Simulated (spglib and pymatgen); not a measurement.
**Zn2In2S5: one structure**

Space group P6₃mc (No. 186); a = 3.9214 Å, b = 3.9214 Å, c = 31.0452 Å, α = 90.00°, β = 90.00°, γ = 120.00°

```json
[
 {"atom": "Zn", "site": "2b", "symmetry": "3m.", "x": "0.3333", "y": "0.6667", "z": "0.3091"},
 {"atom": "Zn", "site": "2b", "symmetry": "3m.", "x": "0.6667", "y": "0.3333", "z": "0.0653"},
 {"atom": "In", "site": "2b", "symmetry": "3m.", "x": "0.6667", "y": "0.3333", "z": "0.4179"},
 {"atom": "In", "site": "2a", "symmetry": "3m.", "x": "0.0000", "y": "0.0000", "z": "0.1885"},
 {"atom": "S", "site": "2b", "symmetry": "3m.", "x": "0.6667", "y": "0.3333", "z": "0.3370"},
 {"atom": "S", "site": "2b", "symmetry": "3m.", "x": "0.3333", "y": "0.6667", "z": "0.0452"},
 {"atom": "S", "site": "2b", "symmetry": "3m.", "x": "0.3333", "y": "0.6667", "z": "0.4515"},
 {"atom": "S", "site": "2b", "symmetry": "3m.", "x": "0.3333", "y": "0.6667", "z": "0.2367"},
 {"atom": "S", "site": "2b", "symmetry": "3m.", "x": "0.6667", "y": "0.3333", "z": "0.1468"}
]
```

**Question.** Which reflections appear in the electron diffraction pattern down [111]?

**Answer.** one of each Friedel pair, out to 0.79 1/Å (kinematic intensities, thin crystal, no double diffraction; above 0.5 % of the strongest):

| hkl | g (1/Å) | d (Å) | I (%) |
|---|---|---|---|
| 1 -1 0 | 0.294 | 3.396 | 100 |
| 1 0 -1 | 0.296 | 3.376 | 1.9 |
| 0 1 -1 | 0.296 | 3.376 | 1.9 |
| 1 1 -2 | 0.514 | 1.945 | 1.5 |
| 2 -2 0 | 0.589 | 1.698 | 28 |
| 2 0 -2 | 0.592 | 1.688 | 33 |
| 0 2 -2 | 0.592 | 1.688 | 33 |
| 3 -1 -2 | 0.782 | 1.279 | 19 |
| 1 -3 2 | 0.782 | 1.279 | 19 |
| 2 1 -3 | 0.785 | 1.274 | 24 |
| 1 2 -3 | 0.785 | 1.274 | 24 |

Structure: Materials Project mp-560806, relaxed with DFT. (spglib and pymatgen; tolerance 0.01 Å.)
